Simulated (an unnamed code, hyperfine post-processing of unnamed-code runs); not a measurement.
# Li2VP2HO8: working out a paramagnetic 7Li shift

A spin-polarised calculation (DFT, PBEsol+U, plane-wave PAW, default files (PAW set soft_2), collinear spin, scalar-relativistic; the unnamed code) with all V moments parallel (S = 1 each) puts a spin density ρ↑ − ρ↓ of 0.00847 e/Å³, counted along the moments, at one Li nucleus (2 V through links of 94 to 100° (2) and 104° (1)). Take g = 2, spin-only moments and Θ = 0 K (a pure Curie law); γ/2π of 7Li is 16.5483 MHz/T.

**Task.** Find the contact field, the hyperfine constant and the contact shift at 320 K and 360 K, supposing that the crystal is a paramagnet with these local moments at both.

1. A spin density ρ_s carries a moment density μB ρ_s, and the contact field is B_c = (2μ₀/3) μB ρ_s. For 1 e/Å³ that is 7.769 T, so B_c = 0.0658 T.

2. With H = A S·I summed over the ions, A = γB_c/(2πS) = 16.5483 × 0.0658 / 1 = 1.09 MHz.

3. In a field B0 the paramagnet reaches only a fraction of saturation, M/M_sat = g μB (S + 1) B0 / [3 k_B (T − Θ)]. At 320 K this is 2.7988e-03 per tesla, or 1.97 % at 7.05 T.

4. The shift is that fraction of B_c over B0, so B0 drops out: δ = 0.0658 × 2.7988e-03 × 10⁶ = 184 ppm at 320 K.

5. At 360 K it scales by (320 − Θ)/(360 − Θ) = 0.889, to 164 ppm.

6. The sign says that the spin at the nucleus is parallel to the V moments, as where half-filled orbitals delocalise onto the site. Over this level and the 2 others of the session's ladder with the same moment and an open gap (any hybrids aside), the field runs from 0.0658 to 0.0769 T. Orbital and pseudocontact parts are not included.

Wall times in the study that this comes from, which may hold more runs than are used here (unnamed code, Li2VP2HO8, 28 atoms, cutoff 420 eV), all on 4 threads of Intel Xeon Platinum 8488C (Sapphire Rapids), shared host:

| run | level | k-mesh | runs | wall time |
| --- | --- | --- | --- | --- |
| relaxation of atoms and fields at the nuclei | PBEsol+U, spin-polarised | 4×3×3 | 1 | 1.9 min |
| SCF and fields at the nuclei | PBEsol+U, spin-polarised | 5×3×3 | 2 | 57 to 80 s each |
| SCF and fields at the nuclei | LDA+U, spin-polarised | 5×3×3 | 1 | 42 s |
| SCF and fields at the nuclei | PBEsol, spin-polarised | 5×3×3 | 1 | 30 s |
| SCF and fields at the nuclei (altered settings) | PBEsol+U with dispersion, spin-polarised | 5×3×3 | 1 | 52 s |

[Hosts, paths, dates, database ids (printed as entryN), source tags and the programs' standing remarks are cut or masked in the printed files.]
